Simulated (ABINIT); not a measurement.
Input and output of a self-consistent single point for CdTe (Imm2, 2 atoms in the cell) (ABINIT).

Level of theory: PBE, PAW (JTH v2.0 PBE PAW) (plane waves; ABINIT).

The change in words: 1 x 1 x 1 supercell, one Cd atom moved by 0.02 angstrom along z. Reference geometry:
```xyz
2
Lattice="0.0000 3.2497 3.2497 3.2497 0.0000 3.2497 3.2497 3.2497 0.0000" Properties=species:S:1:pos:R:3 pbc="T T T"
Cd     0.0000     0.0000     0.0000
Te     1.6249     1.6249     1.6249
```

Reference input (self-consistent single point, DFT, PBE, plane waves, PAW (JTH v2.0 PBE PAW)): pseudos = [Cd.GGA_PBE-JTH.xml, Te.GGA_PBE-JTH.xml]; ecut = 20 Ha; pawecutdg = 40 Ha; pawxcdev = 0; ixc = 11; occopt = 3; tsmear = 0.00183747 Ha; ngkpt = 5 5 5; nshiftk = 1; shiftk = 0 0 0; potentials = JTH v2.0 PBE PAW; nband = 14. This run's input differs from it in these lines:

```diff
@@ -13,3 +13,3 @@
 xred
-         0.0000000000    0.0000000000    0.0000000000
+         0.0030770000    0.0030770000    0.9969230000
          0.2500000000    0.2500000000    0.2500000000
```

Output (repeated stretches shortened):

```
--- !BeginCycle
solver: {iscf: 17, nstep: 100, nline: 4, wfoptalg: 10, }
tolerances: {tolvrs: 1.00E-10, }
...

     iter   Etot(hartree)      deltaE(h)  residm     nres2
 ETOT  1  -55.831146500763    -5.583E+01 1.700E-01 2.370E+00
 ETOT  2  -55.904600110366    -7.345E-02 4.184E-02 4.406E-01
 ETOT  3  -55.903552298130     1.048E-03 8.558E-02 1.144E-01
 ETOT  4  -55.904289960271    -7.377E-04 4.864E-02 5.867E-02
 ETOT  5  -55.905243656453    -9.537E-04 1.472E-01 7.195E-03
   [... 12 lines left out ...]
 ETOT 18  -55.905364919383    -2.320E-10 1.596E-02 1.053E-09
 ETOT 19  -55.905364919484    -1.009E-10 1.536E-02 3.332E-10
 ETOT 20  -55.905364919528    -4.314E-11 1.746E-02 2.120E-10
 ETOT 21  -55.905364919546    -1.881E-11 3.580E-03 1.027E-11
 At SCF step   21       nres2   =  1.03E-11 < tolvrs=  1.00E-10 =>converged.

 Cartesian components of stress tensor (hartree/bohr^3)
  sigma(1 1)= -7.75220397E-05  sigma(3 2)=  0.00000000E+00
  sigma(2 2)= -7.75220397E-05  sigma(3 1)=  0.00000000E+00
  sigma(3 3)= -7.72865524E-05  sigma(2 1)= -1.02457785E-05

 ----iterations are completed or convergence reached----

 reduced coordinates (array xred) for    2 atoms
       0.003077000000      0.003077000000      0.996923000000
       0.250000000000      0.250000000000      0.250000000000
 cartesian forces (eV/Angstrom) at end:
    1      0.00000000000000    -0.00000000000000    -0.09328800496705
    2     -0.00000000000000     0.00000000000000     0.09328800496705
 frms,max,avg= 5.3859855E-02 9.3288005E-02   0.000E+00  0.000E+00 -2.473E-04 e/A
   [... lines left out ...]
 Fermi (or HOMO) energy (eV) =  -2.30804   Average Vxc (eV)=  -8.35813
   [... lines left out ...]
'-kT*entropy'       : -5.06691712684891E-07
total_energy        : -5.59053645156216E+01
total_energy_eV     : -1.52126233366780E+03
...

-Cartesian components of stress tensor (GPa)         [Pressure=  2.2785E+00 GPa]
- sigma(1 1)= -2.28077677E+00  sigma(3 2)=  0.00000000E+00
- sigma(2 2)= -2.28077677E+00  sigma(3 1)=  0.00000000E+00
- sigma(3 3)= -2.27384849E+00  sigma(2 1)= -3.01441160E-01

 Calculation completed.
```

The run converged in 21 iterations. Against the reference run the free energy is nearly the same (within 1 meV/atom), the pressure hardly changes (2.27 to 2.28 GPa), the largest force goes from 0.000 to 0.093 eV/Å and the gap on the mesh goes from 0.746 to 0.730 eV.

The starting cell has typed, rounded lattice constants, without a prior relaxation at this level. Its lattice was rescaled by up to half a per cent. For this run, on top of that: 1 x 1 x 1 supercell, one Cd atom moved by 0.02 angstrom along z. Spin-orbit coupling is off.

Cost on one core of a shared machine: roughly 50 s.
